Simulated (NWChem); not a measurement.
Species: CH8OSi2; SMILES [SiH3]CO[SiH3]

```xyz
12

Si     0.1469    -2.1871     0.0000
C     -0.6579    -0.4666     0.0000
O      0.3607     0.5108     0.0000
Si     0.0490     2.1499     0.0000
H     -0.9287    -3.2277     0.0000
H      0.9931    -2.3543    -1.2180
H      0.9931    -2.3543     1.2180
H     -1.3165    -0.3697    -0.8866
H     -1.3165    -0.3697     0.8866
H     -0.7374     2.5386     1.2133
H      1.3700     2.8321     0.0000
H     -0.7374     2.5386    -1.2133
```
Atoms are numbered in this order, from 1.

Results from NWChem. Pople sets run with spherical d functions. STO-3G and 3-21G are far too small for this property and stand as cheap habits. The geometry was optimised at PBE0/def2-SVP. Vertical excitations in the gas phase; the lowest state need not have the same character in each row.

### Question
Taking PBE/def2-SVP, TDA as the yardstick, which of these has the fewest basis functions while keeping “lowest excitation, singlet (eV)” within 0.1 eV of it: PBE/6-31G*, TDA; PBE/6-31+G*, TDA; PBE/3-21G, TDA?

### Answer
none of them.
```json
[
 {"level": "PBE/3-21G, TDA", "basis functions": "60", "lowest excitation, singlet (eV)": "6.15"},
 {"level": "PBE/6-31G*, TDA", "basis functions": "80", "lowest excitation, singlet (eV)": "6.15"},
 {"level": "PBE/6-31+G*, TDA", "basis functions": "96", "lowest excitation, singlet (eV)": "5.88"},
 {"level": "PBE/def2-SVP, TDA", "basis functions": "104", "lowest excitation, singlet (eV)": "6.31"}
]
```

The yardstick is one finite set, not the basis-set limit.
